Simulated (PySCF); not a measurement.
Gas-phase reaction: 2 SnS + 4 O2 → Sn2O2 + 2 SO3

Computed with PySCF (xtb for GFN2) and rigid-rotor harmonic-oscillator thermochemistry at 1 bar. † marks an energy on the PBE0/def2-TZVP geometry and frequencies; other levels use their own. Open shells (unrestricted): O2 (multiplicity 3); the rest are closed-shell singlets. GFN2 has no spin-polarisation term. B3LYP is the form with VWN-RPA correlation. Sn: scalar-relativistic def2 core potential, no spin-orbit coupling. Sn2O2: computed as isolated molecules; such fragments, hydroxides, amides, oligomers or adducts are transient or little studied in the gas.

GFN2-xTB gives ΔH°(298 K) = -2068 kJ.

What do HF/def2-TZVP†, M06-2X/def2-TZVP†, B3LYP/def2-TZVP† give?

HF/def2-TZVP†: -783 kJ; M06-2X/def2-TZVP†: -1190 kJ; B3LYP/def2-TZVP†: -1084 kJ. For scale, ΔH°(298 K) is -2068 kJ at this level, -1202 kJ at ωB97M-V/def2-TZVP†, and runs from -2068 to -676 kJ over the 18 levels computed († marks an energy on the PBE0/def2-TZVP geometry).
